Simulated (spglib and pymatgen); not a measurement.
Space group P-43n (No. 218); a = b = c = 6.014 Å, α = β = γ = 90.00°

| atom | site | symmetry | x | y | z |
|---|---|---|---|---|---|
| Ag | 6d | -4.. | 0.0000 | 0.5000 | 0.2500 |
| P | 2a | 23. | 0.0000 | 0.0000 | 0.0000 |
| O | 8e | .3. | 0.3513 | 0.3513 | 0.3513 |

Task: Expand the sites to the full conventional cell.

Result: 16 atoms, in fractional coordinates:

```csv
atom,x,y,z
Ag,0.0000,0.5000,0.2500
Ag,0.0000,0.5000,0.7500
Ag,0.2500,0.0000,0.5000
Ag,0.5000,0.2500,0.0000
Ag,0.5000,0.7500,0.0000
Ag,0.7500,0.0000,0.5000
P,0.0000,0.0000,0.0000
P,0.5000,0.5000,0.5000
O,0.1487,0.1487,0.8513
O,0.1487,0.8513,0.1487
O,0.3513,0.3513,0.3513
O,0.3513,0.6487,0.6487
O,0.6487,0.3513,0.6487
O,0.6487,0.6487,0.3513
O,0.8513,0.1487,0.1487
O,0.8513,0.8513,0.8513
```

The structure is the DFT-relaxed one (GGA, GGA+U or r2SCAN) of Materials Project entry mp-4198. (spglib and pymatgen; tolerance 0.01 Å.)
